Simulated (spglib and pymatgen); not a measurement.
Space group P2₁/c (No. 14); a = 9.2835 Å, b = 8.7265 Å, c = 5.3148 Å, α = γ = 90.00°, β = 101.82°

```tsv
atom	site	symmetry	x	y	z
Li	4e	1	0.2471	0.9934	0.0110
Ga	4e	1	0.2504	0.3526	0.0132
Si	4e	1	0.0477	0.8400	0.2771
Si	4e	1	0.5480	0.1601	0.2971
O	4e	1	0.1162	0.0101	0.3018
O	4e	1	0.1350	0.3324	0.2902
O	4e	1	0.3648	0.1659	0.2334
O	4e	1	0.1079	0.7647	0.0338
O	4e	1	0.6039	0.2737	0.0898
O	4e	1	0.3778	0.4952	0.2295
```

Question: Generate every atomic position in the conventional cell.

Answer: 40 atoms, in fractional coordinates:

```json
[
 {"atom": "Li", "x": "0.2471", "y": "0.5066", "z": "0.5110"},
 {"atom": "Li", "x": "0.2471", "y": "0.9934", "z": "0.0110"},
 {"atom": "Li", "x": "0.7529", "y": "0.0066", "z": "0.9890"},
 {"atom": "Li", "x": "0.7529", "y": "0.4934", "z": "0.4890"},
 {"atom": "Ga", "x": "0.2504", "y": "0.1474", "z": "0.5132"},
 {"atom": "Ga", "x": "0.2504", "y": "0.3526", "z": "0.0132"},
 {"atom": "Ga", "x": "0.7496", "y": "0.6474", "z": "0.9868"},
 {"atom": "Ga", "x": "0.7496", "y": "0.8526", "z": "0.4868"},
 {"atom": "Si", "x": "0.0477", "y": "0.6600", "z": "0.7771"},
 {"atom": "Si", "x": "0.0477", "y": "0.8400", "z": "0.2771"},
 {"atom": "Si", "x": "0.9523", "y": "0.1600", "z": "0.7229"},
 {"atom": "Si", "x": "0.9523", "y": "0.3400", "z": "0.2229"},
 {"atom": "Si", "x": "0.4520", "y": "0.6601", "z": "0.2029"},
 {"atom": "Si", "x": "0.4520", "y": "0.8399", "z": "0.7029"},
 {"atom": "Si", "x": "0.5480", "y": "0.1601", "z": "0.2971"},
 {"atom": "Si", "x": "0.5480", "y": "0.3399", "z": "0.7971"},
 {"atom": "O", "x": "0.1162", "y": "0.0101", "z": "0.3018"},
 {"atom": "O", "x": "0.1162", "y": "0.4899", "z": "0.8018"},
 {"atom": "O", "x": "0.8838", "y": "0.5101", "z": "0.1982"},
 {"atom": "O", "x": "0.8838", "y": "0.9899", "z": "0.6982"},
 {"atom": "O", "x": "0.1350", "y": "0.1676", "z": "0.7902"},
 {"atom": "O", "x": "0.1350", "y": "0.3324", "z": "0.2902"},
 {"atom": "O", "x": "0.8650", "y": "0.6676", "z": "0.7098"},
 {"atom": "O", "x": "0.8650", "y": "0.8324", "z": "0.2098"},
 {"atom": "O", "x": "0.3648", "y": "0.1659", "z": "0.2334"},
 {"atom": "O", "x": "0.3648", "y": "0.3341", "z": "0.7334"},
 {"atom": "O", "x": "0.6352", "y": "0.6659", "z": "0.2666"},
 {"atom": "O", "x": "0.6352", "y": "0.8341", "z": "0.7666"},
 {"atom": "O", "x": "0.1079", "y": "0.7353", "z": "0.5338"},
 {"atom": "O", "x": "0.1079", "y": "0.7647", "z": "0.0338"},
 {"atom": "O", "x": "0.8921", "y": "0.2353", "z": "0.9662"},
 {"atom": "O", "x": "0.8921", "y": "0.2647", "z": "0.4662"},
 {"atom": "O", "x": "0.3961", "y": "0.7263", "z": "0.9102"},
 {"atom": "O", "x": "0.3961", "y": "0.7737", "z": "0.4102"},
 {"atom": "O", "x": "0.6039", "y": "0.2263", "z": "0.5898"},
 {"atom": "O", "x": "0.6039", "y": "0.2737", "z": "0.0898"},
 {"atom": "O", "x": "0.3778", "y": "0.0048", "z": "0.7295"},
 {"atom": "O", "x": "0.3778", "y": "0.4952", "z": "0.2295"},
 {"atom": "O", "x": "0.6222", "y": "0.5048", "z": "0.7705"},
 {"atom": "O", "x": "0.6222", "y": "0.9952", "z": "0.2705"}
]
```

The structure is the DFT-relaxed one (GGA, GGA+U or r2SCAN) of Materials Project entry mp-6241. Worked out with spglib and pymatgen to 0.01 Å.
